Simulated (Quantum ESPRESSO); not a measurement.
Worked example: self-consistent single point of ZnSe (R3m, 2 atoms in the cell) in Quantum ESPRESSO.

Method of the run: LDA (PZ), GBRV 1.5 ultrasoft (LDA) pseudopotentials (plane waves; Quantum ESPRESSO 7.5).

The change in words: lattice scaled by 0.98; K_POINTS: automatic 6 6 6 0 0 0 → automatic 13 13 13 0 0 0. Reference geometry:
```xyz
2
Lattice="0.0000 2.8208 2.8208 2.8208 0.0000 2.8208 2.8208 2.8208 0.0000" Properties=species:S:1:pos:R:3 pbc="T T T"
Zn     0.0289     0.0289     0.0289
Se     1.4104     1.4104     1.4104
```

Reference input (self-consistent single point, DFT, LDA (PZ), plane waves, GBRV 1.5 ultrasoft (LDA) pseudopotentials): ecutwfc = 50 Ry; ecutrho = 250 Ry; occupations = smearing; smearing = fermi-dirac; degauss = 0.000734986 Ry; potentials = {Zn: zn_lda_v1.uspp.F.UPF, Se: se_lda_v1.uspp.F.UPF}; K_POINTS = automatic 6 6 6 0 0 0; conv_thr = 1e-10 Ry. This run's input differs from it in these lines:

```diff
@@ -24,5 +24,5 @@
 CELL_PARAMETERS {angstrom}
-   0.000000000     2.820825000     2.820825000
-   2.820825000     0.000000000     2.820825000
-   2.820825000     2.820825000     0.000000000
+   0.000000000     2.764408000     2.764408000
+   2.764408000     0.000000000     2.764408000
+   2.764408000     2.764408000     0.000000000
 ATOMIC_POSITIONS {crystal}
@@ -31,3 +31,3 @@
 K_POINTS {automatic}
-6 6 6  0 0 0
+13 13 13  0 0 0
```

Output (repeated stretches shortened):

```
     Self-consistent Calculation

     iteration #  1     ecut=    50.00 Ry     beta= 0.70

     Threshold (ethr) on eigenvalues was too large:
     Diagonalizing with lowered threshold

     total energy              =    -504.49557647 Ry
     estimated scf accuracy    <       0.07143927 Ry

     iteration #  2     ecut=    50.00 Ry     beta= 0.70

     total energy              =    -504.50919754 Ry
     estimated scf accuracy    <       0.07611499 Ry

     iteration #  3     ecut=    50.00 Ry     beta= 0.70

     total energy              =    -504.52599431 Ry
     estimated scf accuracy    <       0.00151311 Ry

   [... 3 blocks of this kind left out ...]

     iteration #  7     ecut=    50.00 Ry     beta= 0.70

     total energy              =    -504.52629733 Ry
     estimated scf accuracy    <          9.6E-10 Ry

     iteration #  8     ecut=    50.00 Ry     beta= 0.70
     End of self-consistent calculation

     Number of k-points >= 100: set verbosity='high' to print the bands.

     the Fermi energy is     7.8738 ev

!    total energy              =    -504.52629733 Ry
     estimated scf accuracy    <          6.0E-12 Ry
     smearing contrib. (-TS)   =       0.00000000 Ry
     internal energy E=F+TS    =    -504.52629733 Ry

     convergence has been achieved in   8 iterations

     Forces acting on atoms (cartesian axes, Ry/au):

     atom    1 type  1   force =    -0.00826811   -0.00826811   -0.00826811
     atom    2 type  2   force =     0.00826811    0.00826811    0.00826811

     Total force =     0.020253     Total SCF correction =     0.000001

          total   stress  (Ry/bohr**3)                   (kbar)     P=       15.51
   0.00010544   0.00005778   0.00005778           15.51        8.50        8.50
   0.00005778   0.00010544   0.00005778            8.50       15.51        8.50
   0.00005778   0.00005778   0.00010544            8.50        8.50       15.51

   JOB DONE.
```

The run converged in 8 iterations. Against the reference run the free energy falls by 6.7 meV/atom, the pressure goes from -2.64 to 1.55 GPa, the largest force goes from 0.306 to 0.368 eV/Å and the gap on the mesh goes from 1.045 to 1.298 eV.

The starting cell has typed, rounded lattice constants, without a prior relaxation at this level. Its lattice was rescaled by up to half a per cent. One atom was moved a little off its site on purpose. For this run, on top of that: lattice scaled by 0.98.

Cost on one core of a shared machine: roughly 2 min.
